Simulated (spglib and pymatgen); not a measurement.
**DyMg2Cu9 in P6₃/mmc**

Space group P6₃/mmc (No. 194); a = b = 4.9469 Å, c = 16.0598 Å, α = β = 90.00°, γ = 120.00°

| atom | site | symmetry | x | y | z |
|---|---|---|---|---|---|
| Dy | 2d | -6m2 | 0.6667 | 0.3333 | 0.2500 |
| Mg | 4f | 3m. | 0.6667 | 0.3333 | 0.0322 |
| Cu | 12k | .m. | 0.1679 | 0.3358 | 0.1234 |
| Cu | 2b | -6m2 | 0.0000 | 0.0000 | 0.2500 |
| Cu | 2a | -3m. | 0.0000 | 0.0000 | 0.0000 |
| Cu | 2c | -6m2 | 0.3333 | 0.6667 | 0.2500 |

Task: Generate every atomic position in the conventional cell.

Result: 24 atoms, in fractional coordinates:

```tsv
atom	x	y	z
Dy	0.3333	0.6667	0.7500
Dy	0.6667	0.3333	0.2500
Mg	0.3333	0.6667	0.5322
Mg	0.3333	0.6667	0.9678
Mg	0.6667	0.3333	0.0322
Mg	0.6667	0.3333	0.4678
Cu	0.1679	0.3358	0.1234
Cu	0.1679	0.3358	0.3766
Cu	0.1679	0.8321	0.1234
Cu	0.1679	0.8321	0.3766
Cu	0.3358	0.1679	0.6234
Cu	0.3358	0.1679	0.8766
Cu	0.6642	0.8321	0.1234
Cu	0.6642	0.8321	0.3766
Cu	0.8321	0.1679	0.6234
Cu	0.8321	0.1679	0.8766
Cu	0.8321	0.6642	0.6234
Cu	0.8321	0.6642	0.8766
Cu	0.0000	0.0000	0.2500
Cu	0.0000	0.0000	0.7500
Cu	0.0000	0.0000	0.0000
Cu	0.0000	0.0000	0.5000
Cu	0.3333	0.6667	0.2500
Cu	0.6667	0.3333	0.7500
```

The structure is the DFT-relaxed one (GGA, GGA+U or r2SCAN) of Materials Project entry mp-13225. (spglib and pymatgen; tolerance 0.01 Å.)
